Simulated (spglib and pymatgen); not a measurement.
An unreduced description of a crystal follows.

```yaml
crystal:
  lattice:
    - [4.30154, 6.89202, -6.81797]
    - [9.15458, 5.38636, -6.75614]
    - [7.06330, -1.16189, -5.93091]
  atoms:
    - { symbol: Al, position: [0.99877, 0.40704, 0.39746] }
    - { symbol: Al, position: [0.30457, 0.44924, 0.67886] }
    - { symbol: F, position: [0.97807, 0.87324, 0.28106] }
    - { symbol: F, position: [0.32527, 0.98304, 0.79526] }
    - { symbol: F, position: [0.01687, 0.92604, 0.46906] }
    - { symbol: F, position: [0.94677, 0.64444, 0.76656] }
    - { symbol: F, position: [0.28647, 0.93024, 0.60726] }
    - { symbol: F, position: [0.35657, 0.21184, 0.30976] }
    - { symbol: H, position: [0.57127, 0.03164, 0.20076] }
    - { symbol: H, position: [0.77587, 0.16604, 0.53186] }
    - { symbol: H, position: [0.73207, 0.82464, 0.87556] }
    - { symbol: H, position: [0.52747, 0.69024, 0.54446] }
    - { symbol: O, position: [0.65917, 0.55764, 0.50426] }
    - { symbol: O, position: [0.64417, 0.29864, 0.57206] }
    - { symbol: O, position: [0.68867, 0.93844, 0.12706] }
    - { symbol: O, position: [0.61467, 0.91784, 0.94926] }
    - { symbol: Pb, position: [0.16707, 0.71934, 0.04256] }
    - { symbol: Pb, position: [0.13627, 0.13694, 0.03376] }
```

### Question
Determine the space group and list the independent atoms.

### Answer
Triclinic, point group -1, Pearson symbol aP18; the primitive cell holds 18 atoms. Sites, in one of the equivalent choices of origin:

Space group P-1 (No. 2); a = 5.082 Å, b = 6.397 Å, c = 6.923 Å, α = 74.52°, β = 89.61°, γ = 72.38°

```
atom  site  symmetry       x       y       z
----  ----  --------  ------  ------  ------
Al      2i         1  0.8382  0.1853  0.3260
H       2i         1  0.2661  0.1857  0.5231
H       2i         1  0.2684  0.1442  0.1379
Pb      2i         1  0.2044  0.6890  0.1934
O       2i         1  0.0992  0.1362  0.5473
O       2i         1  0.0956  0.1031  0.1370
F       2i         1  0.5712  0.2060  0.1369
F       2i         1  0.5553  0.2602  0.4886
F       2i         1  0.1880  0.5144  0.7715
```

The structure is the DFT-relaxed one (GGA, GGA+U or r2SCAN) of Materials Project entry mp-643387. (spglib and pymatgen; tolerance 0.01 Å.)
